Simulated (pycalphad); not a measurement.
## Phase fractions of Al-2.38Li-13.29Cu (at.%)

Source of the numbers: pycalphad with the COST 507 light-alloy database (1999); pressure 1 atm. The database dates from 1999; later assessments differ in places, in temperatures and in the compounds included. Amounts are mole fractions of atoms. Diffusion is slow at the low end, where real alloys seldom reach equilibrium.

| T (°C) | LIQUID | FCC_A1 | ALCU_THETA | ALCULI_TB |
|---|---|---|---|---|
| 587 | 1.000 | - | - | - |
| 547 | 0.778 | 0.222 | - | - |
| 507 | - | 0.622 | 0.252 | 0.126 |
| 467 | - | 0.612 | 0.214 | 0.174 |
| 427 | - | 0.605 | 0.185 | 0.211 |
| 387 | - | 0.600 | 0.162 | 0.239 |
| 347 | - | 0.596 | 0.145 | 0.260 |
| 307 | - | 0.593 | 0.132 | 0.274 |
| 267 | - | 0.592 | 0.124 | 0.284 |
| 227 | - | 0.591 | 0.119 | 0.290 |
| 187 | - | 0.590 | 0.116 | 0.294 |
| 147 | - | 0.590 | 0.114 | 0.296 |

Database names, with the compositions (at.%) that they take in these runs: ALCU_THETA: Al 67 Cu 32; ALCULI_TB: Al 60 Cu 32 Li 8. FCC_A1 is fcc.
